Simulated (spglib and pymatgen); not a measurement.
```yaml
crystal:
  lattice:
    - [4.24489, 0.00000, 0.00000]
    - [-2.12245, 3.67618, 0.00000]
    - [0.00000, 0.00000, 16.61802]
  atoms:
    - { symbol: Yb, position: [0.00000, 0.00000, 0.25000] }
    - { symbol: Yb, position: [0.00000, 0.00000, 0.75000] }
    - { symbol: Yb, position: [0.00000, 0.00000, 0.00000] }
    - { symbol: Yb, position: [0.00000, 0.00000, 0.50000] }
    - { symbol: Ga, position: [0.33333, 0.66667, 0.34206] }
    - { symbol: Ga, position: [0.66667, 0.33333, 0.65794] }
    - { symbol: Ga, position: [0.66667, 0.33333, 0.84206] }
    - { symbol: Ga, position: [0.33333, 0.66667, 0.15794] }
    - { symbol: Ge, position: [0.33333, 0.66667, 0.61061] }
    - { symbol: Ge, position: [0.66667, 0.33333, 0.38939] }
    - { symbol: Ge, position: [0.66667, 0.33333, 0.11061] }
    - { symbol: Ge, position: [0.33333, 0.66667, 0.88939] }
```

Problem. Give the reciprocal lattice vectors (with 2π) and the volume of the Brillouin zone.

Solution. rows in 1/Å:
```
1.4802  0.8546  0.0000
0.0000  1.7092  0.0000
0.0000  0.0000  0.3781
```

Zone volume 0.9565 Å⁻³.

Problem. How many irreducible k-points remain of a Γ-centred 6×6×2 mesh, with time reversal?

Solution. 14 of 72.

The structure is the DFT-relaxed one (GGA, GGA+U or r2SCAN) of Materials Project entry mp-12846. Worked out with spglib and pymatgen to 0.01 Å.
